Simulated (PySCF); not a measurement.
Gas-phase reaction: BH2F + 2 HF = BF3 + 4 H

Method: PySCF energies plus ideal-gas RRHO corrections (1 bar). † marks an energy on the PBE0/def2-TZVP geometry and frequencies; other levels use their own. MP2 freezes the core. 6-31G* has spherical d functions here. Open shells (unrestricted): H (multiplicity 2); the rest are closed-shell singlets. B3LYP is the form with VWN-RPA correlation. BH2F: computed as isolated molecules; such fragments, hydroxides, amides, oligomers or adducts are transient or little studied in the gas. MP2 isn't extrapolated to the basis-set limit.

| level | ΔH°(298 K), kJ |
|---|---|
| B3LYP/6-31G* | [?] |
| BLYP/def2-TZVP† | 572 |
| HF/6-31G* | 291 |
| HF/def2-TZVP† | 360 |
| M06-2X/def2-TZVP† | [?] |
| MP2/def2-TZVPP† | [?] |
| PBE/def2-SVP | [?] |
| ωB97M-V/def2-TZVP† | 562 |
| ωB97X-V/def2-TZVP† | 561 |

**Question.** What belongs in the gaps?

**Answer.** 
- B3LYP/6-31G*, ΔH°(298 K), kJ: 489
- M06-2X/def2-TZVP†, ΔH°(298 K), kJ: 548
- MP2/def2-TZVPP†, ΔH°(298 K), kJ: 537
- PBE/def2-SVP, ΔH°(298 K), kJ: 470
